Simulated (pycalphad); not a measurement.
## Phase fractions of Al-54.7Cu (at.%)

Computed with pycalphad from the COST 507 light-alloy database (1999), at 1 atm. The database dates from 1999; later assessments differ in places, in temperatures and in the compounds included. Amounts are mole fractions of atoms.

| T (°C) | liquid | bcc | ALCU_EPSILON | ALCU_ZETA | ALCU_ETA |
|---|---|---|---|---|---|
| 952 | 1.000 | - | - | - | - |
| 877 | 0.839 | 0.161 | - | - | - |
| 802 | 0.198 | - | 0.802 | - | - |
| 727 | 0.048 | - | 0.952 | - | - |
| 652 | - | - | 1.000 | - | - |
| 577 | - | - | - | 0.923 | 0.077 |
| 502 | - | - | - | 0.931 | 0.069 |
| 427 | - | - | - | 0.935 | 0.065 |
| 352 | - | - | - | 0.938 | 0.062 |
| 277 | - | - | - | 0.939 | 0.061 |

Database names, with the compositions (at.%) that they take in these runs: ALCU_EPSILON: Cu 55-57 Al 43-45; ALCU_ZETA: Cu 55 Al 45; ALCU_ETA: Cu 50 Al 49.
